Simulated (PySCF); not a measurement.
CH₃BrCl₂Si.

```xyz
8

C     -0.7929    -2.1227     0.0000
Si    -0.4854    -0.2917     0.0000
Cl    -1.3271     0.5780    -1.6701
Cl    -1.3271     0.5780     1.6701
Br     1.6926     0.1327     0.0000
H     -0.3457    -2.5798    -0.8960
H     -0.3457    -2.5798     0.8960
H     -1.8764    -2.3194     0.0000
```
Charge 0, spin multiplicity 1.

Geometry optimised at TPSSh-D3(BJ)/def2-SVP.

Method: PBE/pcSseg-1 run with PySCF. Non-relativistic, no solvent.

Computed absolute GIAO shielding of each atom: isotropic value and principal components (ppm):
| atom | σ(iso) | σ11 | σ22 | σ33 | span |
|---|---|---|---|---|---|
| C1 | 163.7 | 152.5 | 153.9 | 184.8 | 32.3 |
| Si2 | 278.4 | 266.1 | 273.2 | 296.0 | 29.8 |
| Cl3 | 746.9 | 608.5 | 702.7 | 929.5 | 321.1 |
| Cl4 | 746.9 | 608.5 | 702.7 | 929.5 | 321.1 |
| Br5 | 2241.2 | 1904.1 | 2087.0 | 2732.5 | 828.4 |
| H6 | 30.2 | 26.3 | 28.1 | 36.1 | 9.7 |
| H7 | 30.2 | 26.3 | 28.1 | 36.1 | 9.7 |
| H8 | 30.2 | 26.1 | 27.7 | 36.7 | 10.5 |
